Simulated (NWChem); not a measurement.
# C₅H₅F; SMILES C=C=C/C=C/F

```xyz
11

C      0.8625    -2.6068     0.0000
C     -0.0687    -1.6902     0.0000
C     -1.0107    -0.7688     0.0000
C     -0.8274     0.6841     0.0000
C      0.3498     1.3140     0.0000
F      0.4345     2.6393     0.0000
H      1.2683    -3.0093     0.9359
H      1.2683    -3.0093    -0.9359
H     -2.0497    -1.1204     0.0000
H     -1.7291     1.3025     0.0000
H      1.3274     0.8218     0.0000
```
Atoms are numbered in this order, from 1.

Program: NWChem. Pople sets run with spherical d functions. Geometry: optimised at PBE0/def2-SVP. B3LYP is NWChem's, with the RPA form of VWN correlation. GIAO values for the isolated, static molecule; σ is the absolute isotropic shielding, δ = σ(reference) − σ with the isolated reference molecule computed at the same levels (13C: tetramethylsilane, 19F: trichlorofluoromethane, 1H: tetramethylsilane).

For level Hartree-Fock/6-31G*:

```yaml
"δ F6 (ppm)": -93.5
"δ H7 (ppm)": 5.00
"δ H10 (ppm)": 5.16
"δ H11 (ppm)": 7.26
```

### Question
Estimate the same quantities for level B3LYP/6-31G*.

### Answer
δ F6 (ppm): -106.5
δ H7 (ppm): 4.84
δ H10 (ppm): 4.78
δ H11 (ppm): 7.00
